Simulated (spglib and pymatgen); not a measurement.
**Rb2PdSe16: a form to analyse**

Space group P-4b2 (No. 117); a = b = 12.824 Å, c = 7.039 Å, α = β = γ = 90.00°

```
atom  site  symmetry       x       y       z
----  ----  --------  ------  ------  ------
Rb      2c      2.22  0.0000  0.5000  0.0000
Rb      2b      -4..  0.5000  0.5000  0.5000
Pd      2a      -4..  0.0000  0.0000  0.0000
Se      8i         1  0.0775  0.3093  0.4131
Se      8i         1  0.4655  0.3126  0.0333
Se      8i         1  0.2898  0.2958  0.1280
Se      8i         1  0.3088  0.0799  0.4108
```

Primitive lattice vectors (Å):
```
12.8237   0.0000   0.0000
 0.0000  12.8237   0.0000
 0.0000   0.0000   7.0390
```

**Question.** Give the reciprocal lattice vectors (with 2π) and the volume of the Brillouin zone.

**Answer.** rows in 1/Å:
```
0.4900  0.0000  0.0000
0.0000  0.4900  0.0000
0.0000  0.0000  0.8926
```

Zone volume 0.2143 Å⁻³.

**Question.** Reduce the Γ-centred 4×4×6 Monkhorst–Pack mesh by symmetry and time reversal: how many points are left?

**Answer.** 24 of 96.

Coordinates from mp-31292 of the Materials Project (computed, not measured). Analysis: spglib and pymatgen, 0.01 Å.
